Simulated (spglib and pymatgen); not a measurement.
Space group Cmcm (No. 63); a = 10.131 Å, b = 12.644 Å, c = 5.537 Å, α = β = γ = 90.00°

| atom | site | symmetry | x | y | z |
|---|---|---|---|---|---|
| Cs | 4c | m2m | 0.0000 | 0.6794 | 0.2500 |
| Cu | 8e | 2.. | 0.1503 | 0.0000 | 0.0000 |
| Br | 4c | m2m | 0.0000 | 0.1178 | 0.2500 |
| Br | 8g | ..m | 0.2206 | 0.3805 | 0.2500 |

Expand the sites to the full conventional cell.

24 atoms, in fractional coordinates:

```tsv
atom	x	y	z
Cs	0.0000	0.3206	0.7500
Cs	0.0000	0.6794	0.2500
Cs	0.5000	0.1794	0.2500
Cs	0.5000	0.8206	0.7500
Cu	0.1503	0.0000	0.0000
Cu	0.1503	0.0000	0.5000
Cu	0.3497	0.5000	0.0000
Cu	0.3497	0.5000	0.5000
Cu	0.6503	0.5000	0.0000
Cu	0.6503	0.5000	0.5000
Cu	0.8497	0.0000	0.0000
Cu	0.8497	0.0000	0.5000
Br	0.0000	0.1178	0.2500
Br	0.0000	0.8822	0.7500
Br	0.5000	0.3822	0.7500
Br	0.5000	0.6178	0.2500
Br	0.2206	0.3805	0.2500
Br	0.2206	0.6195	0.7500
Br	0.2794	0.1195	0.7500
Br	0.2794	0.8805	0.2500
Br	0.7206	0.1195	0.7500
Br	0.7206	0.8805	0.2500
Br	0.7794	0.3805	0.2500
Br	0.7794	0.6195	0.7500
```

Structure: Materials Project mp-23017, relaxed with DFT. Worked out with spglib and pymatgen to 0.01 Å.
